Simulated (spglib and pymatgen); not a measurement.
## Ba2PrNbO6 in P2₁/c

Space group P2₁/c (No. 14); a = 6.1816 Å, b = 6.1546 Å, c = 10.6314 Å, α = 90.00°, β = 125.16°, γ = 90.00°

```
atom  site  symmetry       x       y       z
----  ----  --------  ------  ------  ------
Ba      4e         1  0.2433  0.9849  0.2489
Pr      2b        -1  0.5000  0.5000  0.5000
Nb      2c        -1  0.0000  0.0000  0.5000
O       4e         1  0.7056  0.0096  0.2707
O       4e         1  0.2132  0.2127  0.4656
O       4e         1  0.8263  0.2486  0.0356
```

### Question
List all atoms of the conventional cell.

### Answer
20 atoms, in fractional coordinates:

| atom | x | y | z |
|---|---|---|---|
| Ba | 0.2433 | 0.5151 | 0.7489 |
| Ba | 0.2433 | 0.9849 | 0.2489 |
| Ba | 0.7567 | 0.0151 | 0.7511 |
| Ba | 0.7567 | 0.4849 | 0.2511 |
| Pr | 0.5000 | 0.0000 | 0.0000 |
| Pr | 0.5000 | 0.5000 | 0.5000 |
| Nb | 0.0000 | 0.0000 | 0.5000 |
| Nb | 0.0000 | 0.5000 | 0.0000 |
| O | 0.2944 | 0.5096 | 0.2293 |
| O | 0.2944 | 0.9904 | 0.7293 |
| O | 0.7056 | 0.0096 | 0.2707 |
| O | 0.7056 | 0.4904 | 0.7707 |
| O | 0.2132 | 0.2127 | 0.4656 |
| O | 0.2132 | 0.2873 | 0.9656 |
| O | 0.7868 | 0.7127 | 0.0344 |
| O | 0.7868 | 0.7873 | 0.5344 |
| O | 0.1737 | 0.7486 | 0.4644 |
| O | 0.1737 | 0.7514 | 0.9644 |
| O | 0.8263 | 0.2486 | 0.0356 |
| O | 0.8263 | 0.2514 | 0.5356 |

Coordinates from mp-10344 of the Materials Project (computed, not measured). Worked out with spglib and pymatgen to 0.01 Å.
